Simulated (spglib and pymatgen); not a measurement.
```
CaGa2Ni
1.0
    1.99579    -5.21635     0.00000
    1.99579     5.21635     0.00000
    0.00000     0.00000     6.90954
Ca Ga Ni
2 4 2
Direct
  0.55477   0.44523   0.75000
  0.44523   0.55477   0.25000
  0.83476   0.16524   0.94287
  0.16524   0.83476   0.05713
  0.16524   0.83476   0.44287
  0.83476   0.16524   0.55713
  0.71909   0.28091   0.25000
  0.28091   0.71909   0.75000
```

Problem. Compute the reciprocal basis b1, b2, b3 (a_i·b_j = 2π δ_ij).

Solution. rows in 1/Å:
```
 1.5741  -0.6023   0.0000
 1.5741   0.6023   0.0000
 0.0000   0.0000   0.9093
```

Zone volume 1.724 Å⁻³.

Problem. Reduce the Γ-centred 12×12×8 Monkhorst–Pack mesh by symmetry and time reversal: how many points are left?

Solution. 215 of 1152.

Coordinates from mp-1080561 of the Materials Project (computed, not measured). Worked out with spglib and pymatgen to 0.01 Å.
